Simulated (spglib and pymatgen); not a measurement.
Given:

```cif
data_Dy6Tl10
_chemical_formula_sum 'Dy6 Tl10'
_space_group_name_H-M_alt 'P 1'
_space_group_IT_number 1
_cell_length_a 6.52464
_cell_length_b 6.52464
_cell_length_c 10.57269
_cell_angle_alpha 90.000
_cell_angle_beta 90.000
_cell_angle_gamma 75.530
loop_
_space_group_symop_operation_xyz
  'x, y, z'
loop_
_atom_site_label
_atom_site_type_symbol
_atom_site_fract_x
_atom_site_fract_y
_atom_site_fract_z
_atom_site_occupancy
Dy1 Dy 0.38379 0.61621 0.25000 1
Dy2 Dy 0.61621 0.38379 0.75000 1
Dy3 Dy 0.79400 0.79400 0.50000 1
Dy4 Dy 0.20600 0.20600 0.50000 1
Dy5 Dy 0.20600 0.20600 0.00000 1
Dy6 Dy 0.79400 0.79400 0.00000 1
Tl1 Tl 0.00042 0.99958 0.25000 1
Tl2 Tl 0.99958 0.00042 0.75000 1
Tl3 Tl 0.69883 0.30117 0.04403 1
Tl4 Tl 0.30117 0.69883 0.95597 1
Tl5 Tl 0.30117 0.69883 0.54403 1
Tl6 Tl 0.69883 0.30117 0.45597 1
Tl7 Tl 0.48661 0.05831 0.25000 1
Tl8 Tl 0.51339 0.94169 0.75000 1
Tl9 Tl 0.05831 0.48661 0.75000 1
Tl10 Tl 0.94169 0.51339 0.25000 1
```

Find the space group, the conventional cell and the occupied Wyckoff positions.

Orthorhombic, point group mmm, Pearson symbol oS32; the primitive cell holds 16 atoms. Sites, in one of the equivalent choices of origin:

Space group Cmcm (No. 63); a = 10.3158 Å, b = 7.9917 Å, c = 10.5727 Å, α = 90.00°, β = 90.00°, γ = 90.00°

| atom | site | symmetry | x | y | z |
|---|---|---|---|---|---|
| Dy | 4c | m2m | 0.0000 | 0.6162 | 0.2500 |
| Dy | 8e | 2.. | 0.2060 | 0.0000 | 0.0000 |
| Tl | 4c | m2m | 0.0000 | 0.0004 | 0.7500 |
| Tl | 8f | m.. | 0.0000 | 0.3012 | 0.0440 |
| Tl | 8g | ..m | 0.2275 | 0.2858 | 0.2500 |

The structure is the DFT-relaxed one (GGA, GGA+U or r2SCAN) of Materials Project entry mp-1189763. By spglib and pymatgen, symprec 0.01 Å.
